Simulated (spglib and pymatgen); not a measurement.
Simulated powder pattern, Cu Kα1, λ = 1.54056 Å (kinematic, ideal powder, no thermal factors, no anomalous dispersion; the 14 strongest lines at most, above 1 %, up to 2θ = 90°):

```json
[
 {"2θ (°)": "29.37", "I/Imax (%)": "100"},
 {"2θ (°)": "29.47", "I/Imax (%)": "51"},
 {"2θ (°)": "41.88", "I/Imax (%)": "15"},
 {"2θ (°)": "42.17", "I/Imax (%)": "28"},
 {"2θ (°)": "52.04", "I/Imax (%)": "21"},
 {"2θ (°)": "52.22", "I/Imax (%)": "42"},
 {"2θ (°)": "60.94", "I/Imax (%)": "18"},
 {"2θ (°)": "68.86", "I/Imax (%)": "9.3"},
 {"2θ (°)": "69.28", "I/Imax (%)": "8.8"},
 {"2θ (°)": "69.33", "I/Imax (%)": "9.7"},
 {"2θ (°)": "76.88", "I/Imax (%)": "8.8"},
 {"2θ (°)": "84.16", "I/Imax (%)": "11"},
 {"2θ (°)": "84.40", "I/Imax (%)": "12"},
 {"2θ (°)": "84.55", "I/Imax (%)": "11"}
]
```

Q: Pick the candidate that matches the pattern.
A) Ba2LaTaO6, R-3, hexagonal axes (No. 148), a = b = 6.2004 Å, c = 14.9501 Å, α = β = 90.00°, γ = 120.00°
B) Ba2LaTaO6, C2/m (No. 12), a = 10.5441 Å, b = 6.0937 Å, c = 6.1706 Å, α = γ = 90.00°, β = 125.19°
C) Ba2GdTaO6, I4/m (No. 87), a = b = 6.0564 Å, c = 8.6215 Å, α = β = γ = 90.00°
D) Ba2TaBiO6, Fm-3m (No. 225), a = b = c = 8.6870 Å, α = β = γ = 90.00°

A: C, Ba2GdTaO6, I4/m (No. 87), a = b = 6.0564 Å, c = 8.6215 Å, α = β = γ = 90.00°

Other candidates: Ba2LaTaO6, DFT-relaxed, Materials Project mp-13055; Ba2LaTaO6, DFT-relaxed, Materials Project mp-13056; Ba2TaBiO6, DFT-relaxed, Materials Project mp-552200.

Coordinates from mp-1205549 of the Materials Project (computed, not measured). (spglib and pymatgen; tolerance 0.01 Å.)
